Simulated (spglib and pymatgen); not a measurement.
Mg₂VO₄: one structure

Mg₂VO₄: tetragonal, a = 5.9283 Å, b = 5.9283 Å, c = 8.5756 Å, α = 90.00°, β = 90.00°, γ = 90.00°.

Question: Give the spacings of the planes (001) and (021) and the angle between them.

Answer: d(001) = 8.576 Å, d(021) = 2.802 Å, angle between normals 70.9°; both lie in the zone [-1 0 0].

Question: Compute d for (201) and (1 1 -1) and their interplanar angle.

Answer: d(201) = 2.802 Å, d(1 1 -1) = 3.766 Å, angle between normals 62.8°; both lie in the zone [-1 3 2].

Question: Give the spacings of the planes (-2 2 3) and (0 2 -1) and the angle between them.

Answer: d(-2 2 3) = 1.690 Å, d(0 2 -1) = 2.802 Å, angle between normals 69.8°; both lie in the zone [-4 -1 -2].

Structure: Materials Project mp-30545, relaxed with DFT. (spglib and pymatgen; tolerance 0.01 Å.)
